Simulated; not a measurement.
Space group P4₂/nmc, origin choice 1 (No. 137); a = b = 3.550 Å, c = 5.131 Å, α = β = γ = 90.00°

```json
[
 {"atom": "Nb", "site": "2a", "symmetry": "-4m2", "x": "0.0000", "y": "0.0000", "z": "0.0000"},
 {"atom": "O", "site": "4d", "symmetry": "2mm.", "x": "0.0000", "y": "0.5000", "z": "0.1937"}
]
```

In the conventional cell, repeated periodically, the Nb atom at (0.0000, 0.0000, 0.0000) of the first cell is replaced by Sc; no atom relaxes.

Question: Which space group has the crystal after this change?

Answer: Tetragonal, point group -42m (order 8, from 16), Pearson symbol tP6. Geometry alone; nothing is said of energy. Sites in one of the equivalent settings:

Space group P-4m2 (No. 115); a = b = 3.550 Å, c = 5.131 Å, α = β = γ = 90.00°

| atom | site | symmetry | x | y | z |
|---|---|---|---|---|---|
| Sc | 1a | -4m2 | 0.0000 | 0.0000 | 0.0000 |
| Nb | 1c | -4m2 | 0.5000 | 0.5000 | 0.5000 |
| O | 2g | 2mm. | 0.0000 | 0.5000 | 0.1937 |
| O | 2g | 2mm. | 0.5000 | 0.0000 | 0.3063 |

Relaxed structure: PBE, not spin-polarised, no dispersion term. These elements were put into this structure type; it need not be a real phase. Analysis: spglib and pymatgen, 0.01 Å.
